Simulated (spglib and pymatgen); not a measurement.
An unreduced description of a crystal follows.

```cif
data_C4V12Zr12
_chemical_formula_sum 'C4 V12 Zr12'
_space_group_name_H-M_alt 'P 1'
_space_group_IT_number 1
_cell_length_a 8.66387
_cell_length_b 15.00627
_cell_length_c 21.22208
_cell_angle_alpha 160.529
_cell_angle_beta 90.000
_cell_angle_gamma 73.221
loop_
_space_group_symop_operation_xyz
  'x, y, z'
loop_
_atom_site_label
_atom_site_type_symbol
_atom_site_fract_x
_atom_site_fract_y
_atom_site_fract_z
_atom_site_occupancy
C1 C 0.85100 0.40055 0.55865 1
C2 C 0.35100 0.40055 0.05865 1
C3 C 0.35100 0.90055 0.05865 1
C4 C 0.85100 0.90055 0.05865 1
V1 V 0.85100 0.40055 0.05865 1
V2 V 0.85100 0.40055 0.25979 1
V3 V 0.15556 0.09599 0.95523 1
V4 V 0.35100 0.90055 0.55865 1
V5 V 0.54644 0.70511 0.16207 1
V6 V 0.85100 0.40055 0.85751 1
V7 V 0.54644 0.00967 0.56435 1
V8 V 0.35100 0.40055 0.55865 1
V9 V 0.15556 0.79143 0.55295 1
V10 V 0.85100 0.09599 0.95523 1
V11 V 0.85100 0.90055 0.55865 1
V12 V 0.85100 0.70511 0.16207 1
Zr1 Zr 0.23306 0.01849 0.49262 1
Zr2 Zr 0.46894 0.16467 0.25674 1
Zr3 Zr 0.46894 0.78261 0.87468 1
Zr4 Zr 0.23306 0.01849 0.24262 1
Zr5 Zr 0.85100 0.01849 0.49262 1
Zr6 Zr 0.46894 0.16467 0.00674 1
Zr7 Zr 0.85100 0.01849 0.24262 1
Zr8 Zr 0.85100 0.78261 0.62468 1
Zr9 Zr 0.85100 0.78261 0.87468 1
Zr10 Zr 0.23306 0.63643 0.11056 1
Zr11 Zr 0.46894 0.78261 0.62468 1
Zr12 Zr 0.23306 0.63643 0.86056 1
```

Question: What is the symmetry of this crystal? Give space group, standard cell and sites.

Answer: Cubic, point group m-3m, Pearson symbol cF112; the primitive cell holds 28 atoms. Sites, in one of the equivalent choices of origin:

Space group Fd-3m, origin choice 1 (No. 227); a = b = c = 12.2526 Å, α = β = γ = 90.00°

| atom | site | symmetry | x | y | z |
|---|---|---|---|---|---|
| Zr | 48f | 2.mm | 0.0000 | 0.0000 | 0.3090 |
| V | 16c | .-3m | 0.1250 | 0.1250 | 0.1250 |
| V | 32e | .3m | 0.3261 | 0.3261 | 0.3261 |
| C | 16d | .-3m | 0.6250 | 0.6250 | 0.6250 |

Structure: Materials Project mp-505573, relaxed with DFT. By spglib and pymatgen, symprec 0.01 Å.
